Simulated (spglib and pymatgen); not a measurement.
Film: Pm2S3, R-3c, hexagonal axes (No. 167), a = b = 7.1234 Å, c = 18.8175 Å, α = β = 90.00°, γ = 120.00°.

Substrate: Cu, Fm-3m (No. 225), a = b = c = 3.5774 Å, α = β = γ = 90.00°; face (111).

Problem. How well do low-index faces of Pm2S3 match Cu (111)? Give a small common cell within about 3 % in length and 1 % in angle.

Solution. Several could match; the one computed here: lattice matching after Zur and McGill, cells up to 250 Å², about 3 % in length and 1 % in angle, strain as put on the film; geometry alone, chemistry at the interface ignored.

| film face | film meshes | substrate meshes | area (Å²) | side 1 (Å) | side 2 (Å) | angle (°) | strain 1 (%) | strain 2 (%) |
|---|---|---|---|---|---|---|---|---|
| (001) | 3 | 25 | 138.5 | 12.65 | 12.65 | 60.0 | +2.5 | +2.5 |
| (100) | none | – | – | – | – | – | – | – |
| (110) | 2 | 28 | 155.2 | 10.12 | 15.39 | 85.3 | -2.2 | +2.6 |
| (012) | 3 | 30 | 166.3 | 7.59 | 21.91 | 90.0 | +1.2 | +2.5 |

Cu: The structure is the DFT-relaxed one (GGA, GGA+U or r2SCAN) of Materials Project entry mp-30.

Coordinates from mp-863259 of the Materials Project (computed, not measured). (spglib and pymatgen; tolerance 0.01 Å.)
